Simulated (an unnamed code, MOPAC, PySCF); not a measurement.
System: propan-2-ol, C$_{3}$H$_{8}$O, net charge 0, singlet state. SMILES: CC(C)O
Geometry from a B3LYP-D3(BJ)/def2-TZVP (unnamed code) optimisation:
```
C
H 1 1.0990
O 1 1.4321 2 109.08
H 3 0.9632 1 108.59 2 64.90
C 1 1.5170 2 108.77 3 -115.69
H 5 1.0902 1 110.41 2 60.35
H 5 1.0911 6 108.64 1 121.46
H 5 1.0918 6 108.33 7 117.84
C 1 1.5228 2 108.86 3 121.37
H 9 1.0919 1 110.24 2 180.00
H 9 1.0921 10 108.60 1 121.71
H 9 1.0933 10 108.30 11 116.63
```

Unscaled harmonic wavenumbers (cm⁻¹) in rising order, each level at the stationary point that it reaches from this structure (no distance between atoms moves by over 0.3 Å); the order of modes can differ between levels, and a negative number is imaginary. B3LYP-D3(BJ)/def2-TZVP (PySCF, at the structure above): 220, 264, 294, 365, 417, 485, 823, 934, 951, 962, 1087, 1158, 1189, 1278, 1376, 1395, 1413, 1427, 1483, 1487, 1497, 1508, 2964, 3023, 3038, 3083, 3096, 3105, 3112, 3799.

PM6 (MOPAC): 91, 126, 157, 356, 393, 480, 912, 932, 955, 960, 1126, 1149, 1183, 1207, 1238, 1246, 1249, 1253, 1256, 1322, 1335, 1363, 2541, 2668, 2693, 2698, 2701, 2707, 2790, 2794. Zero-point energy 59.9 against 67.5 kcal/mol; where all levels lie over 400 cm⁻¹, the wavenumbers are on average 0.921 times those of B3LYP-D3(BJ)/def2-TZVP.

PM7 (MOPAC): 106, 144, 172, 362, 415, 495, 942, 968, 969, 999, 1127, 1169, 1199, 1248, 1283, 1288, 1291, 1294, 1297, 1354, 1395, 1407, 2666, 2676, 2681, 2685, 2693, 2782, 2785, 2821. Zero-point energy 61.1 against 67.5 kcal/mol; where all levels lie over 400 cm⁻¹, the wavenumbers are on average 0.942 times those of B3LYP-D3(BJ)/def2-TZVP.

HF/3-21G (unnamed code): 235, 279, 325, 387, 420, 497, 858, 1020, 1038, 1051, 1168, 1264, 1305, 1386, 1511, 1548, 1562, 1580, 1652, 1660, 1666, 1682, 3184, 3194, 3210, 3249, 3270, 3278, 3284, 3860. Zero-point energy 72.4 against 67.5 kcal/mol; where all levels lie over 400 cm⁻¹, the wavenumbers are on average 1.080 times those of B3LYP-D3(BJ)/def2-TZVP.

B3LYP/6-31G* (unnamed code): 224, 269, 316, 360, 414, 483, 828, 938, 958, 976, 1096, 1175, 1201, 1296, 1395, 1416, 1438, 1454, 1512, 1518, 1528, 1539, 2970, 3038, 3056, 3101, 3120, 3127, 3134, 3739. Zero-point energy 68.1 against 67.5 kcal/mol; where all levels lie over 400 cm⁻¹, the wavenumbers are on average 1.010 times those of B3LYP-D3(BJ)/def2-TZVP.
